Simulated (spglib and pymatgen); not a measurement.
# Dy₂FeGe₄: a form to analyse

```xyz
7
Lattice="4.1688 0.0000 0.0000 0.0000 2.1107 7.7000 0.0000 -2.1107 7.7000" Properties=species:S:1:pos:R:3 pbc="T T T"
Dy     2.0844     0.0000    13.9023
Dy     0.0000     0.0000     1.6104
Fe     2.0844     0.0000    10.7915
Ge     2.0844     0.0000     8.4923
Ge     0.0000     0.0000     6.7867
Ge     2.0844     0.0000     4.0148
Ge     0.0000     0.0000    11.7515
```

Question: Determine the space group and list the independent atoms.

Answer: Orthorhombic, point group mm2, Pearson symbol oS14; the primitive cell holds 7 atoms. Sites, in one of the equivalent choices of origin:

Space group Amm2 (No. 38); a = 4.169 Å, b = 4.221 Å, c = 15.400 Å, α = 90.00°, β = 90.00°, γ = 90.00°

```
atom  site  symmetry       x       y       z
----  ----  --------  ------  ------  ------
Dy      2b       mm2  0.5000  0.5000  0.4028
Dy      2a       mm2  0.0000  0.0000  0.1046
Fe      2b       mm2  0.5000  0.5000  0.2008
Ge      2b       mm2  0.5000  0.5000  0.0515
Ge      2a       mm2  0.0000  0.0000  0.4407
Ge      2b       mm2  0.5000  0.5000  0.7607
Ge      2a       mm2  0.0000  0.0000  0.7631
```

Coordinates from mp-1225426 of the Materials Project (computed, not measured). (spglib and pymatgen; tolerance 0.01 Å.)
